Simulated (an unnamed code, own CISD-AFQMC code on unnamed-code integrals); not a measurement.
H4Si2, SMILES `[SiH2]=[SiH2]` (charge 0, multiplicity 1).

Z-matrix (Å, degrees):
```
Si
H 1 1.4789
H 1 1.4789 2 112.47
Si 1 2.1599 2 119.18 3 -146.66
H 4 1.4789 1 119.18 2 -180.00
H 4 1.4789 5 112.47 1 -146.65
```
Charge 0, multiplicity 1.

Frozen-core energies in cc-pVTZ from the unnamed code at a geometry from B3LYP-D3(BJ)/def2-TZVP; the HF reference has <S^2> = 0.00 (restricted, and unstable towards unrestricted orbitals) and the T1 diagnostic is 0.018.

```
level  energy (Ha)
-----  -----------
HF      -580.13928
MP2     -580.38563
CCSD    -580.42740
```

Estimate the energies of CCSD(T), CCSDT, phaseless AFQMC, CISD trial (own CISD-AFQMC code on the unnamed code integrals; ±0.39 mHa) and CCSDT(Q), and give each level's difference from CCSDT(Q).


```tsv
level	energy (Ha)	difference from CCSDT(Q) (mHa)
MP2	-580.38563	57.66
CCSD	-580.42740	15.89
CCSD(T)	-580.44072	2.57
CCSDT	-580.44235	0.95
phaseless AFQMC, CISD trial (own CISD-AFQMC code on the unnamed code integrals; ±0.39 mHa)	-580.44230	0.99
CCSDT(Q)	-580.44329	0.00
```
